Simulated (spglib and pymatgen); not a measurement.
# Ho$_{2}$Mn$_{3}$Co$_{14}$ structure problem

Space group P6₃/mmc (No. 194); a = b = 8.304 Å, c = 8.173 Å, α = β = 90.00°, γ = 120.00°

```tsv
atom	site	symmetry	x	y	z
Ho	2b	-6m2	0.0000	0.0000	0.2500
Ho	2d	-6m2	0.6667	0.3333	0.2500
Mn	6g	.2/m.	0.5000	0.5000	0.5000
Co	4f	3m.	0.3333	0.6667	0.1095
Co	12j	m..	0.0431	0.3714	0.2500
Co	12k	.m.	0.3264	0.1632	0.0129
```

Primitive lattice vectors (Å):
```
 8.3044   0.0000   0.0000
-4.1522   7.1918   0.0000
 0.0000   0.0000   8.1735
```

Question: Give the reciprocal lattice vectors (with 2π) and the volume of the Brillouin zone.

Answer: rows in 1/Å:
```
0.7566  0.4368  0.0000
0.0000  0.8737  0.0000
0.0000  0.0000  0.7687
```

Zone volume 0.5081 Å⁻³.

Question: How many irreducible k-points remain of a Γ-centred 6×6×4 mesh, with time reversal?

Answer: 21 of 144.

Coordinates from mp-1201523 of the Materials Project (computed, not measured). By spglib and pymatgen, symprec 0.01 Å.
